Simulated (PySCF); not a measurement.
C$_{3}$H$_{8}$O, charge -1, quartet, at the geometry of the source list (a state made from the parent by changing its charge; the spin is typed, not shown lowest) (in this run its highest filled SCF level lies above zero, so its values depend strongly on the basis, on diffuse functions most of all); MP2/6-31G (PySCF).

Here is a job for PySCF.
```python
from pyscf import gto, scf, mp

mol = gto.Mole()
mol.atom = '''
    C    -1.077100    0.685900   -0.085300
    C    -0.007300   -0.395100   -0.243900
    C     1.376400    0.137500    0.109500
    O    -0.259000   -1.496600    0.611100
    H    -0.855000    1.529400   -0.732400
    H    -1.103200    1.028800    0.946000
    H    -2.059500    0.297200   -0.348900
    H    -0.003800   -0.743100   -1.292200
    H     1.383000    0.471700    1.142900
    H     2.112200   -0.652800   -0.002300
    H     1.638800    0.967000   -0.540300
    H    -1.145400   -1.830100    0.435900
'''
mol.basis = '6-31g'
mol.charge = -1
mol.spin = 3
mol.verbose = 4
mol.build()

mf = scf.UHF(mol)
mf.kernel()

pt = mp.MP2(mf)
pt.kernel()
print('E(MP2) = %.10f' % pt.e_tot)
```

It wrote (shortened):

```
PySCF version 2.14.0

[INPUT] verbose = 4
[INPUT] num. atoms = 12
[INPUT] num. electrons = 35
[INPUT] charge = -1
[INPUT] spin (= nelec alpha-beta = 2S) = 3
[INPUT] symmetry False subgroup None
[INPUT] Mole.unit = angstrom
[INPUT] Symbol           X                Y                Z      unit          X                Y                Z       unit  Magmom
[INPUT]  1 C     -1.077100000000   0.685900000000  -0.085300000000 AA   -2.035424008769   1.296163148839  -0.161193638425 Bohr   0.0
[INPUT]  2 C     -0.007300000000  -0.395100000000  -0.243900000000 AA   -0.013795000709  -0.746630791816  -0.460904201781 Bohr   0.0
[INPUT]  3 C      1.376400000000   0.137500000000   0.109500000000 AA    2.601019037851   0.259837342128   0.206925010640 Bohr   0.0
[INPUT]  4 O     -0.259000000000  -1.496600000000   0.611100000000 AA   -0.489439066262  -2.828164118024   1.154811634722 Bohr   0.0
[INPUT]  5 H     -0.855000000000   1.529400000000  -0.732400000000 AA   -1.615715836503   2.890147134910  -1.384035413631 Bohr   0.0
[INPUT]  6 H     -1.103200000000   1.028800000000   0.946000000000 AA   -2.084745860620   1.944150236953   1.787680913839 Bohr   0.0
[INPUT]  7 H     -2.059500000000   0.297200000000  -0.348900000000 AA   -3.891890953542   0.561626604221  -0.659325444861 Bohr   0.0
[INPUT]  8 H     -0.003800000000  -0.743100000000  -1.292200000000 AA   -0.007180959273  -1.404255483164  -2.441904098163 Bohr   0.0
[INPUT]  9 H      1.383000000000   0.471700000000   1.142900000000 AA    2.613491230273   0.891383812957   2.159767987765 Bohr   0.0
[INPUT] 10 H      2.112200000000  -0.652800000000  -0.002300000000 AA    3.991479520306  -1.233613214116  -0.004346370086 Bohr   0.0
[INPUT] 11 H      1.638800000000   0.967000000000  -0.540300000000 AA    3.096883172937   1.827365162454  -1.021019025103 Bohr   0.0
[INPUT] 12 H     -1.145400000000  -1.830100000000   0.435900000000 AA   -2.164492303077  -3.458387780567   0.823731617698 Bohr   0.0

nuclear repulsion = 135.092941794093
number of shells = 36
number of NR pGTOs = 120
number of NR cGTOs = 52
basis = 6-31g
ecp = {}

******** <class 'pyscf.scf.uhf.UHF'> ********
method = UHF
initial guess = minao
damping factor = 0
level_shift factor = 0
DIIS = <class 'pyscf.scf.diis.CDIIS'>
diis_start_cycle = 1
diis_space = 8
diis_damp = 0
SCF conv_tol = 1e-09
SCF conv_tol_grad = None
SCF max_cycles = 50
direct_scf = True
direct_scf_tol = 1e-13
number electrons alpha = 19  beta = 16
Set gradient conv threshold to 3.16228e-05
init E= -193.584802043645

cycle= 1 E= -192.366475353277  delta_E= 1.22  |g|= 0.394  |ddm|= 9.09

cycle= 2 E= -192.440353646759  delta_E= -0.0739  |g|= 0.375  |ddm|= 1.55

cycle= 3 E= -192.501688945258  delta_E= -0.0613  |g|= 0.0947  |ddm|= 0.802

cycle= 4 E= -192.530402201232  delta_E= -0.0287  |g|= 0.0833  |ddm|= 0.869

cycle= 5 E= -192.551244647599  delta_E= -0.0208  |g|= 0.0549  |ddm|= 0.799
cycle= 6 E= -192.562759749368  delta_E= -0.0115  |g|= 0.0194  |ddm|= 0.988
cycle= 7 E= -192.562937225961  delta_E= -0.000177  |g|= 0.0164  |ddm|= 0.217
cycle= 8 E= -192.563576893045  delta_E= -0.00064  |g|= 0.00627  |ddm|= 0.409
cycle= 9 E= -192.563745461412  delta_E= -0.000169  |g|= 0.00402  |ddm|= 0.229
cycle= 10 E= -192.563890995533  delta_E= -0.000146  |g|= 0.00319  |ddm|= 0.29
cycle= 11 E= -192.563998631794  delta_E= -0.000108  |g|= 0.00186  |ddm|= 0.31
cycle= 12 E= -192.564057307892  delta_E= -5.87e-05  |g|= 0.00109  |ddm|= 0.294
cycle= 13 E= -192.56407207082  delta_E= -1.48e-05  |g|= 0.000685  |ddm|= 0.154
cycle= 14 E= -192.564076130823  delta_E= -4.06e-06  |g|= 0.000571  |ddm|= 0.0494
cycle= 15 E= -192.564081083871  delta_E= -4.95e-06  |g|= 0.000472  |ddm|= 0.0749
cycle= 16 E= -192.564085785805  delta_E= -4.7e-06  |g|= 0.000331  |ddm|= 0.0987
cycle= 17 E= -192.564088329762  delta_E= -2.54e-06  |g|= 0.000265  |ddm|= 0.0753
cycle= 18 E= -192.564089862317  delta_E= -1.53e-06  |g|= 0.000194  |ddm|= 0.0656
cycle= 19 E= -192.56409079603  delta_E= -9.34e-07  |g|= 0.000131  |ddm|= 0.0584
cycle= 20 E= -192.564091161848  delta_E= -3.66e-07  |g|= 7.63e-05  |ddm|= 0.039
cycle= 21 E= -192.564091279405  delta_E= -1.18e-07  |g|= 4.62e-05  |ddm|= 0.0251
cycle= 22 E= -192.564091305024  delta_E= -2.56e-08  |g|= 2.8e-05  |ddm|= 0.00891
cycle= 23 E= -192.56409131021  delta_E= -5.19e-09  |g|= 1.92e-05  |ddm|= 0.00281
cycle= 24 E= -192.56409131281  delta_E= -2.6e-09  |g|= 1.31e-05  |ddm|= 0.00143
cycle= 25 E= -192.56409131459  delta_E= -1.78e-09  |g|= 7.06e-06  |ddm|= 0.00214
cycle= 26 E= -192.56409131495  delta_E= -3.61e-10  |g|= 4.42e-06  |ddm|= 0.00122
Extra cycle  E= -192.564091315003  delta_E= -5.24e-11  |g|= 3.73e-06  |ddm|= 6.79e-05
converged SCF energy = -192.564091315003  <S^2> = 3.7613199  2S+1 = 4.005656

******** <class 'pyscf.mp.ump2.UMP2'> ********
nocc = (np.int64(19), np.int64(16)), nmo = (52, 52)
E(UMP2) = -192.952157714246  E_corr = -0.388066399243236
E(SCS-UMP2) = -192.950295383961  E_corr = -0.386204068958691
E_corr(same-spin) = -0.0917026270767598
E_corr(oppo-spin) = -0.296363772166476
E(MP2) = -192.9521577142
```
